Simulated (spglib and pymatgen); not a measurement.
Simulated powder pattern, Cu Kα, λ = 1.54184 Å (kinematic, ideal powder, no thermal factors, no anomalous dispersion; the 14 strongest lines at most, above 1 %, up to 2θ = 90°):

```tsv
2θ (°)	I/Imax (%)
19.64	17
22.19	32
23.19	36
23.82	47
32.08	9.5
34.84	61
35.79	32
37.73	48
38.07	100
53.19	13
62.80	9.2
64.99	9.8
65.39	17
67.10	16
```

### Question
To which candidate does the pattern belong?
A. B4C, Cm (No. 8), a = 8.7550 Å, b = 5.5940 Å, c = 5.0465 Å, α = γ = 90.00°, β = 118.80°
B. Be2C, Fm-3m (No. 225), a = b = c = 4.3245 Å, α = β = γ = 90.00°
C. BN, Fmm2 (No. 42), a = 2.5033 Å, b = 6.9906 Å, c = 4.3322 Å, α = β = γ = 90.00°
D. B13C2, R-3m, hexagonal axes (No. 166), a = b = 5.6487 Å, c = 12.0875 Å, α = β = 90.00°, γ = 120.00°

### Answer
A, B4C, Cm (No. 8), a = 8.7550 Å, b = 5.5940 Å, c = 5.0465 Å, α = γ = 90.00°, β = 118.80°

Other candidates: B13C2, DFT-relaxed, Materials Project mp-576; Be2C, DFT-relaxed, Materials Project mp-1569; BN, DFT-relaxed, Materials Project mp-685145.

Coordinates from mp-1238815 of the Materials Project (computed, not measured). Analysis: spglib and pymatgen, 0.01 Å.
